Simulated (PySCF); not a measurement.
Gas-phase reaction: Ga(CH₃)₃.NH₃ + 6 CH₂ = Ga(CH₃)₃ + CN + 5 CH₃

Energies from PySCF, thermal terms from the rigid-rotor harmonic-oscillator model, ideal gas at 1 bar. † marks an energy on the PBE0/def2-TZVP geometry and frequencies; other levels use their own. 6-31G* has spherical d functions here. Open shells (unrestricted): CH₂ (multiplicity 3), CN (multiplicity 2), CH₃ (multiplicity 2); the rest are closed-shell singlets. B3LYP is the form with VWN-RPA correlation. Ga: all electrons, no relativistic terms. Adducts (Ga(CH₃)₃.NH₃) have no counterpoise correction, and HF, PBE, BLYP, B3LYP and PBE0 lack dispersion. Methyl groups turn as free rotors in Ga(CH₃)₃. The harmonic model lacks anharmonicity and excited electronic states, which grow with temperature; levels with a mode under 35 cm⁻¹ are left out. Soft modes under 120 cm⁻¹ make the harmonic entropy rough for Ga(CH₃)₃.NH₃.

ΔH° and ΔS° at 298 K: B3LYP/6-31G* -1099 kJ, -64 J/K; B3LYP/def2-TZVP† -1079 kJ, -64 J/K; PBE/def2-SVP -1066 kJ, -61 J/K; PBE/def2-TZVP† -1084 kJ, -64 J/K.

Q: With the heat capacities included, give log10 K (1 bar) at 800, 1000, 1200, 1600, 1800 K from B3LYP/6-31G*, B3LYP/def2-TZVP†, PBE/def2-SVP, PBE/def2-TZVP†.

A: 
```
T (K)  B3LYP/6-31G*  B3LYP/def2-TZVP†  PBE/def2-SVP  PBE/def2-TZVP†
-----  ------------  ----------------  ------------  --------------
800            67.8              66.5          65.8            66.8
1000           53.2              52.1          51.7            52.4
1200           43.5              42.6          42.2            42.8
1600           31.2              30.5          30.3            30.7
1800           27.2              26.5          26.4            26.6
```
